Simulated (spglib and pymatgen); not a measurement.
# ErMn₂ in Fd-3m

Space group Fd-3m, origin choice 1 (No. 227); a = 7.1790 Å, b = 7.1790 Å, c = 7.1790 Å, α = 90.00°, β = 90.00°, γ = 90.00°

| atom | site | symmetry | x | y | z |
|---|---|---|---|---|---|
| Er | 8a | -43m | 0.0000 | 0.0000 | 0.0000 |
| Mn | 16d | .-3m | 0.6250 | 0.6250 | 0.6250 |

Problem. Describe the stacking of atomic layers parallel to (111) and the surface mesh of an ideal cut.

Solution. Surface mesh 5.076 Å × 5.076 Å, angle 120.0°, area 22.32 Å². The stacking repeats (up to a lateral shift) every 4.145 Å. Layers (atoms within 0.1 Å grouped), per mesh:

| layer | height (Å) | atoms | gap to next (Å) |
|---|---|---|---|
| 1 | 0.00 | Mn3 | 1.55 |
| 2 | 1.55 | Er | 0.52 |
| 3 | 2.07 | Mn | 0.52 |
| 4 | 2.59 | Er | 1.55 |

The structure is the DFT-relaxed one (GGA, GGA+U or r2SCAN) of Materials Project entry mp-571090. (spglib and pymatgen; tolerance 0.01 Å.)
